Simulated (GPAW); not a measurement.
# 2H-HfCl2 monolayer: simulated STM images, part 2 of 2

What would a tunnelling microscope show on 2H-HfCl2 monolayer?

GPAW 26.7.0; GPAW, PAW setups; layer in a repeated cell with vacuum, relaxation of atoms and in-plane cell (the session's first sound run).

So far. Step 2 (Relaxation): The relaxation lowered the energy of the cell by 0.316 eV (energies extrapolated to zero smearing; the optimiser's log prints free energies). The largest force left on a free atom is 0.013 eV/Å.

## Step 3: The slab's potential

With the geometry fixed, the planar mean of the potential gives the vacuum level on each side.

This step: GPAW, PAW setups; slab in vacuum (GPAW 26.7.0).

The cell differs from the one that the last finished run ended in (c 19.509 → 19.461 Å).

Input file run.py:

```python
import json
import numpy as np
from ase import Atoms
from ase.dft.stm import STM
from gpaw import GPAW, PW

slab = Atoms(
    ['Cl', 'Hf', 'Cl'],
    positions=[
        [-0.00000, 1.93173, 8.00000],
        [0.00000, 0.00000, 9.73068],
        [-0.00000, 1.93173, 11.46136]],
    cell=[[3.34586, -0.0, 0.0], [-1.67293, 2.8976, 0.0], [0.0, 0.0, 19.4614]],
    pbc=[True, True, False])

slab.calc = GPAW(mode=PW(400), xc='PBE', kpts={'size': (9, 9, 1), 'gamma': True},
                 occupations={'name': 'fermi-dirac', 'width': 0.05}, nbands='160%',
                 convergence={'density': 1e-05}, maxiter=200,
                 poissonsolver={'dipolelayer': 'xy'},
                 symmetry={'tolerance': 1e-3}, txt='slab.txt')
result = {}
energy = slab.get_potential_energy()
fermi = slab.calc.get_fermi_level()
v = slab.calc.get_electrostatic_potential().mean((0, 1)) - fermi
n = slab.calc.get_pseudo_density().mean((0, 1))
L = slab.cell[2, 2]
z = np.arange(len(v)) * L / len(v)
low, high = slab.positions[:, 2].min(), slab.positions[:, 2].max()
below, above = np.interp([low - 5.8, high + 5.8], z, v)
slopes = [np.interp(x, z, np.gradient(v, z)) for x in (low - 5.8, high + 5.8)]
eps = np.array([[slab.calc.get_eigenvalues(k, s) for k in range(len(slab.calc.get_ibz_k_points()))]
                for s in range(slab.calc.get_number_of_spins())]) - fermi
top, bottom = eps[eps < 0].max(), eps[eps > 0].min()
dipole = slab.get_dipole_moment()[2]
print(f'energy {energy:.4f} eV, Fermi level {fermi:.4f} eV, dipole {dipole:.5f} e A')
print(f'potential 5.8 A off the faces, from the Fermi level: lower {below:.4f} eV, upper {above:.4f} eV')
print(f'slope of the potential there: lower {slopes[0]:.5f}, upper {slopes[1]:.5f} eV/A')
print(f'nearest levels on the mesh: {top:.4f} and {bottom:.4f} eV')
print('magnetic moment', round(slab.get_magnetic_moment(), 3))
result.update(energy=energy, fermi=fermi, dipole=dipole, below=below, above=above, slopes=slopes, edges=[top, bottom],
              z=z.tolist(), v=v.tolist(), n=n.tolist(), positions=slab.positions.tolist(),
              forces=slab.get_forces(apply_constraint=False).tolist(), moments=slab.get_magnetic_moments().tolist())

# Images need the states of the whole zone, up to time reversal
slab.calc = slab.calc.fixed_density(symmetry={'point_group': False}, txt='states.txt', nbands='250%',
                                    convergence={'bands': 'CBM+1.8'})
stm = STM(slab)
result['stm'] = []
for bias in [-2.0, -1.0, 1.5]:
    height = high + 3.5
    current = stm.get_averaged_current(bias, height)
    x, y, h = stm.scan(bias, current)
    i, f = divmod(height / L * stm.ldos.shape[2], 1)
    I = abs((1 - f) * stm.ldos[:, :, int(i)] + f * stm.ldos[:, :, int(i) + 1])
    print(f'bias {bias} V: mean current at 3.5 A {current:.4e}, corrugation {np.ptp(h):.4f} A')
    result['stm'].append(dict(bias=bias, current=current, h=(h - high).tolist(), I=I.tolist()))
json.dump(result, open('result.json', 'w'))
```

Launch:

```console
$ OMP_NUM_THREADS=1 OPENBLAS_NUM_THREADS=1 python run.py
```

Output:

```text
energy -15.6405 eV, Fermi level 0.5779 eV, dipole -0.00050 e A
potential 5.8 A off the faces, from the Fermi level: lower 3.2530 eV, upper 3.2613 eV
slope of the potential there: lower -0.00001, upper 0.00001 eV/A
nearest levels on the mesh: -0.4695 and 0.5284 eV
magnetic moment 0.0
bias -2.0 V: mean current at 3.5 A 8.0010e-06, corrugation 0.1844 A
bias -1.0 V: mean current at 3.5 A 2.2968e-07, corrugation 0.3161 A
bias 1.5 V: mean current at 3.5 A 6.0416e-05, corrugation 0.0858 A
```

It took 49 s on 1 thread of Intel Xeon at 2.60GHz (Ice Lake), shared host; peak memory 0.31 GiB.

This step gave:

```yaml
dipole_along_the_normal: -5.03e-4 e·Å
levels_nearest_the_fermi_level_on_the_mesh: -0.4695, 0.5284 eV from the Fermi level
upper_work_function: 3.261 eV
lower_work_function: 3.253 eV
corrugation_minus_2: 0.1844 Å
corrugation_minus_1: 0.3161 Å
corrugation_1p5: 0.08576 Å
upper_ionisation_energy: 3.731 eV
```

Electrostatic potential energy of an electron (without an applied field's), less the Fermi level, planar mean against z:

```
z (Å)  electrostatic potential energy of an electron (without an applied field's), less the Fermi level, planar mean (eV)
  0.0                                                                                                                3.26
  0.5                                                                                                                3.25
  1.0                                                                                                                3.25
  1.5                                                                                                                3.25
  2.0                                                                                                                3.25
  2.5                                                                                                                3.25
  3.0                                                                                                                3.25
  3.5                                                                                                                3.25
  4.0                                                                                                                3.25
  4.5                                                                                                                3.25
  5.0                                                                                                                3.25
  5.5                                                                                                                3.24
  6.0                                                                                                                3.20
  6.5                                                                                                                2.96
  7.0                                                                                                                1.69
  7.5                                                                                                               -5.02
  8.0                                                                                                               -18.8
  8.5                                                                                                               -7.67
  9.0                                                                                                               -7.59
  9.5                                                                                                               -18.9
 10.0                                                                                                               -18.0
 10.5                                                                                                               -7.02
 11.0                                                                                                               -8.39
 11.5                                                                                                               -18.3
 12.0                                                                                                               -3.99
 12.5                                                                                                                1.88
 13.0                                                                                                                3.01
 13.5                                                                                                                3.21
 14.0                                                                                                                3.25
 14.5                                                                                                                3.26
 15.0                                                                                                                3.26
 15.5                                                                                                                3.26
 16.0                                                                                                                3.26
 16.5                                                                                                                3.26
 17.0                                                                                                                3.26
 17.5                                                                                                                3.26
 18.0                                                                                                                3.26
 18.5                                                                                                                3.26
 19.0                                                                                                                3.26
```

The pseudo valence density, planar mean oscillates, so the rows of the table below give means over windows of 1 Å about each position, cut where the curve ends. Its maxima inside the range that stand out by 2 % of the span (Å: e/Å³): 8.2: 0.519, 9.7: 1.11, 11.2: 0.519. Its minima: 8.9: 0.343, 10.6: 0.343.

The pseudo valence density, planar mean by z; means over each step:

```
z (Å)  pseudo valence density, planar mean (e/Å³)
    4                                      1.1e-5
    5                                      2.1e-4
    6                                     0.00536
    7                                       0.143
    8                                       0.471
    9                                       0.491
   10                                       0.771
   11                                       0.447
   12                                       0.326
   13                                      0.0270
   14                                      9.2e-4
   15                                      4.0e-5
```

Tip height over the top atom over a1 and a2. Sample bias -2 V, constant current at the mean current 3.5 Å over the top atom.

Ten even steps from '0' (3.41 Å) to '9' (3.59 Å):
```
0012456776542100
0124678887642100
1246789987642111
2467899987642111
4578999987542222
5689999986543334
6789999876543345
6788888765544455
6677776655444455
5566655554444455
4444444444444444
2222223344444332
1111123344443321
0001123455543211
0001124555542110
0001245666542100
```
Columns: a1 from 0 to 0.938; rows upwards: a2 from 0 to 0.938.

Local density of states summed over the bias window over a1 and a2. Sample bias -2 V, constant height 3.5 Å over the top atom.

Values in units of 1e-6 arbitrary, 16 rows by 16 columns:
```
6.6 6.8 7.0 7.4 7.8 8.3 8.6 8.8 8.8 8.6 8.3 7.8 7.4 7.0 6.8 6.6
6.8 7.0 7.4 7.9 8.3 8.7 9.0 9.2 9.0 8.7 8.3 7.9 7.4 7.0 6.8 6.8
7.1 7.4 7.9 8.4 8.9 9.2 9.4 9.4 9.2 8.9 8.4 7.9 7.4 7.1 6.9 6.9
7.4 7.8 8.3 8.9 9.3 9.6 9.7 9.6 9.3 8.9 8.3 7.8 7.4 7.2 7.1 7.2
7.8 8.3 8.7 9.2 9.6 9.8 9.8 9.6 9.2 8.7 8.3 7.8 7.5 7.3 7.3 7.5
8.2 8.6 9.0 9.4 9.7 9.8 9.7 9.4 9.0 8.6 8.2 7.8 7.6 7.5 7.6 7.8
8.4 8.8 9.2 9.4 9.6 9.6 9.4 9.2 8.8 8.4 8.1 7.9 7.7 7.7 7.9 8.1
8.6 8.8 9.0 9.2 9.3 9.2 9.0 8.8 8.6 8.3 8.0 7.8 7.7 7.8 8.0 8.3
8.4 8.6 8.7 8.9 8.9 8.7 8.6 8.4 8.3 8.1 7.9 7.8 7.8 7.9 8.1 8.3
8.2 8.3 8.3 8.4 8.3 8.3 8.2 8.1 8.0 7.9 7.8 7.8 7.8 7.9 8.0 8.1
7.8 7.8 7.9 7.9 7.8 7.8 7.8 7.9 7.8 7.8 7.8 7.8 7.8 7.8 7.9 7.8
7.4 7.4 7.4 7.4 7.4 7.5 7.6 7.7 7.7 7.8 7.8 7.8 7.7 7.7 7.6 7.5
7.1 7.0 7.0 7.1 7.2 7.3 7.5 7.7 7.8 7.9 7.9 7.8 7.7 7.5 7.3 7.2
6.8 6.8 6.8 6.9 7.1 7.3 7.6 7.9 8.0 8.1 8.0 7.9 7.6 7.3 7.1 6.9
6.6 6.6 6.8 6.9 7.2 7.5 7.8 8.1 8.3 8.3 8.1 7.8 7.5 7.2 6.9 6.8
6.5 6.6 6.8 7.1 7.4 7.8 8.2 8.4 8.6 8.4 8.2 7.8 7.4 7.1 6.8 6.6
```
Columns: a1 from 0 to 0.938; rows upwards: a2 from 0 to 0.938.

Tip height over the top atom over a1 and a2. Sample bias -1 V, constant current at the mean current 3.5 Å over the top atom.

Ten even steps from '0' (3.33 Å) to '9' (3.64 Å):
```
0112355555532110
1123444444432111
2233333333332222
3343333333433333
5543333334555555
6543333345667776
6543333456788887
6543334568899988
6543345688999988
6543456789999987
5333356899999986
3222357899999875
2112357899998753
1112357888887532
0012356788765321
0012356666653210
```
Columns: a1 from 0 to 0.938; rows upwards: a2 from 0 to 0.938.

Local density of states summed over the bias window over a1 and a2. Sample bias -1 V, constant height 3.5 Å over the top atom.

Ten even steps from '0' (1.33 × 1e-7 arbitrary) to '9' (3.46 × 1e-7 arbitrary):
```
0012344444432100
1112333333321111
2222222222222222
3332222222333333
4432222223444444
5432222234556665
5432222345677776
5432223457889887
5432234578899887
5432345688999886
4322345789999875
3212346799999764
2112346788887643
1012346788876432
0012345677654321
0012345555543210
```
Columns: a1 from 0 to 0.938; rows upwards: a2 from 0 to 0.938.

Tip height over the top atom over a1 and a2. Sample bias 1.5 V, constant current at the mean current 3.5 Å over the top atom.

Ten even steps from '_' (3.459 Å) to '@' (3.545 Å):
```
__..::--==++**####**++==--::..__
..::==++**##%%%%%%##**++==::....
::--++**##%%@@@@%%##**++--::....
--==**##%%@@@@@@%%##**==--::::::
==++##%%@@@@@@@@%%##++==--::::--
++**%%@@@@@@@@@@%%**++----------
**##%%@@@@@@@@%%##**==--------==
**##%%%%%%%%%%##**++----::----++
****########****++==--::::--==++
++++******++++==----::::::----==
====++++====------::::::::------
----==----------::::::::::------
::::::::::::----------------::::
........::::------==------::::..
____....::----==++++==----::....
____..::--==++******++==--::..__
```
Columns: a1 from 0 to 0.938; rows upwards: a2 from 0 to 0.938.

Local density of states summed over the bias window over a1 and a2. Sample bias 1.5 V, constant height 3.5 Å over the top atom.

Ten even steps from '0' (5.69 × 1e-5 arbitrary) to '9' (6.50 × 1e-5 arbitrary):
```
0123456666543210
1234567876543210
2346789987643211
2457899987542212
3568999986532222
4679999976432223
5689999865432234
6678887664322234
5667766543222234
4556554432212234
3444433322112233
2333222222222222
2222222222222222
1111122333332211
0001223444432210
0012234565432210
```
Columns: a1 from 0 to 0.938; rows upwards: a2 from 0 to 0.938.

The layer is gapped, so the Fermi level lies somewhere inside the gap, set by smearing and numerics, and these work functions are no property of the material; the band edges below the vacuum level are. The potential is flat to 1.1e-5 eV/Å where it is read, so the vacuum is wide enough.

## Step 4: A changed run

One more run, with changed settings.

Edit run.py of step 3 so:

```diff
@@ -3,3 +3,2 @@
 from ase import Atoms
-from ase.dft.stm import STM
 from gpaw import GPAW, PW
@@ -16,4 +15,4 @@
 slab.calc = GPAW(mode=PW(400), xc='PBE', kpts={'size': (9, 9, 1), 'gamma': True},
-                 occupations={'name': 'fermi-dirac', 'width': 0.05}, nbands='160%',
-                 convergence={'density': 1e-05}, maxiter=200,
+                 occupations={'name': 'fermi-dirac', 'width': 0.05}, nbands='100%',
+                 convergence={'density': 1e-05}, maxiter=50,
                  poissonsolver={'dipolelayer': 'xy'},
@@ -42,16 +41,2 @@
               forces=slab.get_forces(apply_constraint=False).tolist(), moments=slab.get_magnetic_moments().tolist())
-
-# Images need the states of the whole zone, up to time reversal
-slab.calc = slab.calc.fixed_density(symmetry={'point_group': False}, txt='states.txt', nbands='250%',
-                                    convergence={'bands': 'CBM+1.8'})
-stm = STM(slab)
-result['stm'] = []
-for bias in [-2.0, -1.0, 1.5]:
-    height = high + 3.5
-    current = stm.get_averaged_current(bias, height)
-    x, y, h = stm.scan(bias, current)
-    i, f = divmod(height / L * stm.ldos.shape[2], 1)
-    I = abs((1 - f) * stm.ldos[:, :, int(i)] + f * stm.ldos[:, :, int(i) + 1])
-    print(f'bias {bias} V: mean current at 3.5 A {current:.4e}, corrugation {np.ptp(h):.4f} A')
-    result['stm'].append(dict(bias=bias, current=current, h=(h - high).tolist(), I=I.tolist()))
 json.dump(result, open('result.json', 'w'))
```

Output:

```text
ValueError: zero-size array to reduction operation minimum which has no identity
```

Wall time 12 s (1 thread); peak memory 0.17 GiB.

The run ended with an error.

The program's message: “ValueError: zero-size array to reduction operation minimum which has no identity”

The change that led to it: nbands = "100 % of the filled bands".

## Step 5: Outcome

- work function, upper and lower face (Fermi level placed in the gap by the smearing): 3.261 and 3.253 eV
- ionisation energy from the upper face (highest filled level on the mesh): 3.73 eV
- electron affinity from the upper face (lowest empty Kohn-Sham level on the mesh): 2.73 eV
- dipole along the normal: -5.0e-4 e Å
- corrugation at -2 V: 0.184 Å
- corrugation at -1 V: 0.316 Å
- corrugation at 1.5 V: 0.0858 Å

In words: The corrugation at constant current is largest at -1 V, where the tip height varies by 0.32 Å over the cell. Negative sample bias images filled states, positive bias empty ones. The levels nearest the Fermi level on the mesh lie 0.998 eV apart, so the slab is gapped there: the smearing puts the Fermi level inside the gap, and from either face the ionisation energy is the work function plus 0.47 eV. Both are Kohn-Sham levels on the mesh, and semilocal gaps are too small, so the affinity tends to come out too large and the ionisation energy too small. The images are of Tersoff-Hamann type: an s-wave tip, no tip-sample forces, heights closer than in a microscope. The starting lattice was a guess from atomic radii; the relaxation moved it by -6 %. With elements this heavy, spin-orbit coupling can move band edges by tenths of an eV. Biases count from a Fermi level whose place in the gap is arbitrary, so only their reach past the band edges has a meaning. The small printed dipole stands for a step of 9.4 meV from the lower to the upper face, and the probes find 8.3 meV; values this small are near the numerical noise of both. The layer's cell and atoms come from the relaxation; spin-orbit coupling and temperature are left out.

[Logs are printed without paths, hosts, clocks, repeated set-up lines and the standing remarks that a program may print on its own settings, such as how far it seeks lower states.]

[Hosts, paths, dates, database ids (printed as entryN), source tags and the programs' standing remarks are cut or masked in the printed files.]
